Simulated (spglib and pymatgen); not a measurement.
# Pr6Fe13Au: a form to analyse

Space group I4/mcm (No. 140); a = 8.0562 Å, b = 8.0562 Å, c = 23.3239 Å, α = 90.00°, β = 90.00°, γ = 90.00°

```
atom  site  symmetry       x       y       z
----  ----  --------  ------  ------  ------
Pr      8f       4..  0.0000  0.0000  0.1066
Pr     16l       ..m  0.3360  0.1640  0.1862
Fe     16k       m..  0.0664  0.2096  0.0000
Fe     16l       ..m  0.1135  0.3865  0.0939
Fe     16l       ..m  0.3213  0.1787  0.0586
Fe      4d      m.mm  0.0000  0.5000  0.0000
Au      4a       422  0.0000  0.0000  0.2500
```

Primitive lattice vectors (Å):
```
 -4.0281    4.0281   11.6620
  4.0281   -4.0281   11.6620
  4.0281    4.0281  -11.6620
```

Problem. Give the reciprocal lattice vectors (with 2π) and the volume of the Brillouin zone.

Solution. rows in 1/Å:
```
0.0000  0.7799  0.2694
0.7799  0.0000  0.2694
0.7799  0.7799  0.0000
```

Zone volume 0.3277 Å⁻³.

Problem. Reduce the Γ-centred 8×8×8 Monkhorst–Pack mesh by symmetry and time reversal: how many points are left?

Solution. 59 of 512.

Structure: Materials Project mp-4585, relaxed with DFT. Analysis: spglib and pymatgen, 0.01 Å.
